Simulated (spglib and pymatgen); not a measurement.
```cif
data_Cu4S4
_chemical_formula_sum 'Cu4 S4'
_space_group_name_H-M_alt 'F-43m'
_space_group_IT_number 216
_space_group_name_Hall 'F -4 2 3'
_cell_length_a 5.16006
_cell_length_b 5.16006
_cell_length_c 5.16006
_cell_angle_alpha 90.000
_cell_angle_beta 90.000
_cell_angle_gamma 90.000
loop_
_atom_site_label
_atom_site_type_symbol
_atom_site_symmetry_multiplicity
_atom_site_Wyckoff_symbol
_atom_site_fract_x
_atom_site_fract_y
_atom_site_fract_z
_atom_site_occupancy
Cu1 Cu 4 c 0.25000 0.25000 0.25000 1
S1 S 4 a 0.00000 0.00000 0.00000 1
```

**Question.** How many optical modes are there at Γ, of which symmetry, and which show in IR and Raman spectra?

**Answer.** Point group -43m, 2 atoms in the primitive cell, 6 modes. Γ = 2T2. Acoustic: T2. IR active: T2. Raman active: T2. Silent: none. (Labels as in phonopy's character tables, standard setting.)

The structure is the DFT-relaxed one (GGA, GGA+U or r2SCAN) of Materials Project entry mp-760381. Analysis: spglib and pymatgen, 0.01 Å.
